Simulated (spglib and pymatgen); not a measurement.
Input:

```yaml
crystal:
  lattice:
    - [7.07120, 0.00000, 0.00000]
    - [0.00000, 7.31876, 0.00000]
    - [0.00000, 0.00000, 3.89097]
  atoms:
    - { symbol: Tm, position: [0.50000, 0.50000, 0.00000] }
    - { symbol: Tm, position: [0.00000, 0.00000, 0.50000] }
    - { symbol: Fe, position: [0.85604, 0.40212, 0.50000] }
    - { symbol: Fe, position: [0.14396, 0.59788, 0.50000] }
    - { symbol: Fe, position: [0.35604, 0.09788, 0.00000] }
    - { symbol: Fe, position: [0.64396, 0.90212, 0.00000] }
    - { symbol: Fe, position: [0.58699, 0.14628, 0.50000] }
    - { symbol: Fe, position: [0.41301, 0.85372, 0.50000] }
    - { symbol: Fe, position: [0.08699, 0.35372, 0.00000] }
    - { symbol: Fe, position: [0.91301, 0.64628, 0.00000] }
    - { symbol: Ge, position: [0.27878, 0.29092, 0.50000] }
    - { symbol: Ge, position: [0.72122, 0.70908, 0.50000] }
    - { symbol: Ge, position: [0.77878, 0.20908, 0.00000] }
    - { symbol: Ge, position: [0.22122, 0.79092, 0.00000] }
```

Task: What is the symmetry of this crystal? Give space group, standard cell and sites.

Result: Orthorhombic, point group mmm, Pearson symbol oP14; the primitive cell holds 14 atoms. Sites, in one of the equivalent choices of origin:

Space group Pnnm (No. 58); a = 7.071 Å, b = 7.319 Å, c = 3.891 Å, α = β = γ = 90.00°

```
atom  site  symmetry       x       y       z
----  ----  --------  ------  ------  ------
Tm      2b     ..2/m  0.0000  0.0000  0.5000
Fe      4g       ..m  0.3560  0.0979  0.0000
Fe      4g       ..m  0.0870  0.3537  0.0000
Ge      4g       ..m  0.7788  0.2091  0.0000
```

Coordinates from mp-1104308 of the Materials Project (computed, not measured). (spglib and pymatgen; tolerance 0.01 Å.)
